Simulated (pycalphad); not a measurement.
Phase fractions of Fe-91.8Al (at.%)

CALPHAD calculation (pycalphad, COST 507 light-alloy database (1999)), 1 atm. These are 1990s assessments: newer ones move some temperatures and phases. Amounts are mole fractions of atoms. Diffusion is slow at the low end, where real alloys seldom reach equilibrium.

```json
[
 {"T (°C)": "1027", "LIQUID": "1.000", "AL13FE4": "-", "FCC_A1": "-"},
 {"T (°C)": "927", "LIQUID": "[?]", "AL13FE4": "[?]", "FCC_A1": "-"},
 {"T (°C)": "827", "LIQUID": "[?]", "AL13FE4": "[?]", "FCC_A1": "-"},
 {"T (°C)": "727", "LIQUID": "0.706", "AL13FE4": "0.294", "FCC_A1": "-"},
 {"T (°C)": "627", "LIQUID": "-", "AL13FE4": "0.345", "FCC_A1": "0.655"},
 {"T (°C)": "527", "LIQUID": "-", "AL13FE4": "0.347", "FCC_A1": "0.653"},
 {"T (°C)": "427", "LIQUID": "-", "AL13FE4": "0.348", "FCC_A1": "0.652"},
 {"T (°C)": "327", "LIQUID": "-", "AL13FE4": "0.348", "FCC_A1": "0.652"},
 {"T (°C)": "227", "LIQUID": "-", "AL13FE4": "0.349", "FCC_A1": "0.651"}
]
```

Problem. Complete the blanks.

Solution. 
- 927, LIQUID: 0.886
- 927, AL13FE4: 0.114
- 827, LIQUID: 0.768
- 827, AL13FE4: 0.232

Database names, with the compositions (at.%) that they take in these runs: AL13FE4: Al 76 Fe 24. FCC_A1 is fcc.
